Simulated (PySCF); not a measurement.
H5Ge2, charge +1, singlet, geometry from GFN2-xTB (a state made from the parent by changing its charge). Base run: PBE0/STO-3G in PySCF.

PySCF was given this input:
```python
from pyscf import gto, scf, dft

mol = gto.Mole()
mol.atom = '''
    Ge    1.244633   -0.129807   -0.002017
    Ge   -1.234448    0.129426    0.001698
    H     2.342562    0.963591   -0.010808
    H     2.084407   -1.432103    0.005214
    H    -1.630317   -0.330293    1.376492
    H    -1.439876    1.596060   -0.257142
    H    -1.682693   -0.785066   -1.103559
'''
mol.basis = 'sto-3g'
mol.charge = 1
mol.spin = 0
mol.verbose = 5
mol.build()

mf = dft.RKS(mol)
mf.xc = 'pbe0'
mf.kernel()
mo_i, mo_e, stable_i, stable_e = mf.stability(internal=True, external=True, return_status=True, nroots=6, tol=1e-6)
print('internally stable:', stable_i, ' externally stable:', stable_e)
if not stable_e:
    umf = mf.to_uhf() if not hasattr(mf, 'xc') else mf.to_uks()
    umf.scf_summary = {}
    umf.kernel(umf.make_rdm1(mo_e, umf.mo_occ))
```

The bond that is stretched is that between atoms 4 and 1. A test that says stable can miss a lower solution.

The base run was repeated with changes; each row names its change, and settings that it needs were set with it.

```tsv
change	ΔE vs base (mEh)	<S^2>	E after following the instability (Eh)	<S^2> there	HOMO-LUMO gap (eV)	stability test says	outcome
base	0.000	0.000	-	-	4.90	stable	converged
bond × 1.25	51.058	0.000	-	-	4.93	stable	converged
bond × 1.5	118.8	0.000	-	-	4.47	stable	converged
bond × 1.8	187.3	0.000	-4108.25381	0.00	3.61	external instability	converged
bond × 2.2	240.8	0.000	-4108.20032	0.00	2.01	external instability	converged
bond × 3.0	-	-	-	-	-	-	not converged
```

Where a bond breaks into two radicals, a solution with restricted orbitals usually stops being the lowest and lies too high; an unrestricted one lies lower at the price of spin contamination, which <S^2> shows.
